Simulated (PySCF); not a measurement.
Gas-phase reaction: 2 AlH₃.NH₃ + 3 F₂ = 2 AlF₃.NH₃ + 3 H₂

Method: PySCF energies plus ideal-gas RRHO corrections (1 bar). † marks an energy on the PBE0/def2-TZVP geometry and frequencies; other levels use their own. MP2 and CCSD(T) freeze the core. 6-31G* has spherical d functions here. All species are closed-shell singlets. Adducts (AlH₃.NH₃, AlF₃.NH₃) have no counterpoise correction, and HF, PBE, BLYP, B3LYP and PBE0 lack dispersion. AlH₃.NH₃, AlF₃.NH₃: computed as isolated molecules; such fragments, hydroxides, amides, oligomers or adducts are transient or little studied in the gas. MP2 isn't extrapolated to the basis-set limit; its ΔH°(298 K) is -2778.0 kJ in def2-SVP and -2863.4 kJ in def2-TZVPP. CCSD(T) isn't extrapolated to the basis-set limit; its ΔH°(298 K) is -2649.5 kJ in def2-SVP and -2731.8 kJ in def2-TZVPP. The harmonic model lacks anharmonicity and excited electronic states, which grow with temperature; levels with a mode under 35 cm⁻¹ are left out. Soft modes under 120 cm⁻¹ make the harmonic entropy rough for AlF₃.NH₃. Warning, point group unlike the PBE0 one: AlF₃.NH₃ (PBE/def2-SVP).

```
level                ΔE electronic, kJ  ΔH°(298 K), kJ  ΔS°(298 K), J/K  ΔG°(1000 K), kJ
-------------------  -----------------  --------------  ---------------  ---------------
CCSD(T)/def2-SVP†                -2658           -2650              -53            -2613
CCSD(T)/def2-TZVPP†              -2740           -2732              -53            -2695
HF/6-31G*                        -2794           -2787              -68            -2736
M06-2X/def2-TZVP†                -2841           -2832              -53            -2796
MP2/def2-TZVPP†                  -2872           -2863              -53            -2827
PBE/def2-SVP                     -2517           -2507              -81            -2441
PBE0/def2-SVP†                   -2615           -2606              -53            -2570
PBE0/def2-TZVP                   -2681           -2673              -53            -2636
ωB97M-V/def2-TZVP†               -2722           -2714              -53            -2677
```
ΔH° is lowest at MP2/def2-TZVPP† and highest at PBE/def2-SVP. No reference value is set beside these.
